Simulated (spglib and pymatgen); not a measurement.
```cif
data_B4MoTi3
_chemical_formula_sum 'Ti3 B4 Mo1'
_space_group_name_H-M_alt 'Pm'
_space_group_IT_number 6
_space_group_name_Hall 'P -2y'
_cell_length_a 4.54054
_cell_length_b 3.05005
_cell_length_c 6.02817
_cell_angle_alpha 90.000
_cell_angle_beta 90.389
_cell_angle_gamma 90.000
loop_
_atom_site_label
_atom_site_type_symbol
_atom_site_symmetry_multiplicity
_atom_site_Wyckoff_symbol
_atom_site_fract_x
_atom_site_fract_y
_atom_site_fract_z
_atom_site_occupancy
Ti1 Ti 1 b 0.87473 0.50000 0.82416 1
Ti2 Ti 1 a 0.37922 0.00000 0.67210 1
Ti3 Ti 1 a 0.11849 0.00000 0.17863 1
B1 B 1 b 0.10174 0.50000 0.47068 1
B2 B 1 b 0.39895 0.50000 0.97139 1
B3 B 1 a 0.90062 0.00000 0.53073 1
B4 B 1 a 0.60276 0.00000 0.03164 1
Mo1 Mo 1 b 0.62348 0.50000 0.32066 1
```

### Question
What layers does a cut along (110) meet, and what is the surface unit cell?

### Answer
Surface mesh 5.470 Å × 6.028 Å, angle 90.3°, area 32.97 Å². The stacking repeats (up to a lateral shift) every 2.532 Å. Layers (atoms within 0.1 Å grouped), per mesh:

| layer | height (Å) | atoms | gap to next (Å) |
|---|---|---|---|
| 1 | 0.00 | B2 | 0.56 |
| 2 | 0.56 | Ti Mo | 0.65 |
| 3 | 1.21 | Ti2 | 0.57 |
| 4 | 1.78 | B2 | 0.75 |

The structure is the DFT-relaxed one (GGA, GGA+U or r2SCAN) of Materials Project entry mp-1217095. (spglib and pymatgen; tolerance 0.01 Å.)
